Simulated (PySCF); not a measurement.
Gas-phase reaction: SnH₂F₂ + 2 HF ⇌ SnH₄ + 4 F

Computed with PySCF and rigid-rotor harmonic-oscillator thermochemistry at 1 bar. † marks an energy on the PBE0/def2-TZVP geometry and frequencies; other levels use their own. MP2 and CCSD(T) freeze the core. Open shells (unrestricted): F (multiplicity 2); the rest are closed-shell singlets. Spin-orbit splitting is ignored; it lowers the true energy and changes the entropy of F. B3LYP is the form with VWN-RPA correlation. Sn: scalar-relativistic def2 core potential, no spin-orbit coupling. SnH₂F₂: computed as isolated molecules; such fragments, hydroxides, amides, oligomers or adducts are transient or little studied in the gas. MP2 isn't extrapolated to the basis-set limit. CCSD(T) isn't extrapolated to the basis-set limit.

```csv
level,"ΔH°(298 K), kJ"
B3LYP/def2-TZVP†,…
BLYP/def2-TZVP†,1488
CCSD(T)/def2-SVP†,1327
CCSD(T)/def2-TZVPP†,1436
HF/def2-TZVP†,943
MP2/def2-SVP†,1439
PBE/def2-SVP,…
PBE/def2-TZVP†,1526
PBE0/def2-TZVP,1429
ωB97M-V/def2-TZVP†,…
ωB97X-V/def2-TZVP†,…
```

Problem. Some entries are withheld; supply them.

Solution. 
- B3LYP/def2-TZVP†, ΔH°(298 K), kJ: 1439
- PBE/def2-SVP, ΔH°(298 K), kJ: 1476
- ωB97M-V/def2-TZVP†, ΔH°(298 K), kJ: 1457
- ωB97X-V/def2-TZVP†, ΔH°(298 K), kJ: 1452
